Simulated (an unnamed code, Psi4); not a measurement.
The unnamed-code input:
Input for the unnamed code:
```yaml
crystal:
  periodic: [false, false, false]
  atoms:
    - {symbol: F, position_ang: [-1.66535810, 1.18875203, -0.23640787]}
    - {symbol: C, position_ang: [-1.18219702, -0.02355094, -0.03090795]}
    - {symbol: F, position_ang: [-1.66741670, -0.47662579, 1.11129972]}
    - {symbol: F, position_ang: [-1.60546198, -0.81050249, -1.00399960]}
    - {symbol: I, position_ang: [0.97240214, 0.01937154, 0.02542297]}
basis:
  gaussian:
    orbitals: STO-3G
hamiltonian:
  xc: b3lyp
accuracy: high
```

Problem. Convert this to an input for Psi4.

Solution. One answer among several that fit: 
```
memory 2 GB

molecule mol {
0 1
  F    -1.665358    1.188752   -0.236408
  C    -1.182197   -0.023551   -0.030908
  F    -1.667417   -0.476626    1.111300
  F    -1.605462   -0.810502   -1.004000
  I     0.972402    0.019372    0.025423
}

set basis sto-3g
set reference rks
set scf_type pk
set puream true
set d_convergence 1e-8
set dft_radial_points 99
set dft_spherical_points 590

energy('b3lyp')
print_variables()
```

Both were run: the unnamed code gave -7185.617964 Eh and Psi4 -7185.617940 Eh, 0.025 mEh apart.
